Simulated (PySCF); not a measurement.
Gas-phase reaction: SnH2Cl2 + 2 Cl ⇌ SnCl4 + 2 H

Method: PySCF energies plus ideal-gas RRHO corrections (1 bar). † marks an energy on the PBE0/def2-TZVP geometry and frequencies; other levels use their own. CCSD(T) freezes the core. Open shells (unrestricted): Cl (multiplicity 2), H (multiplicity 2); the rest are closed-shell singlets. Spin-orbit splitting is ignored; it lowers the true energy and changes the entropy of Cl. Sn: scalar-relativistic def2 core potential, no spin-orbit coupling. SnH2Cl2: computed as isolated molecules; such fragments, hydroxides, amides, oligomers or adducts are transient or little studied in the gas. CCSD(T) isn't extrapolated to the basis-set limit.

CCSD(T)/def2-SVP† gives ΔH°(298 K) = -86 kJ.

Problem. What do ωB97X-V/def2-TZVP†, PBE0/def2-TZVP, ωB97M-V/def2-TZVP† give?

Solution. ωB97X-V/def2-TZVP†: -126 kJ; PBE0/def2-TZVP: -135 kJ; ωB97M-V/def2-TZVP†: -130 kJ. For scale, ΔH°(298 K) is -86 kJ at this level, -130 kJ at ωB97M-V/def2-TZVP†, and runs from -183 to -20 kJ over the 18 levels computed.
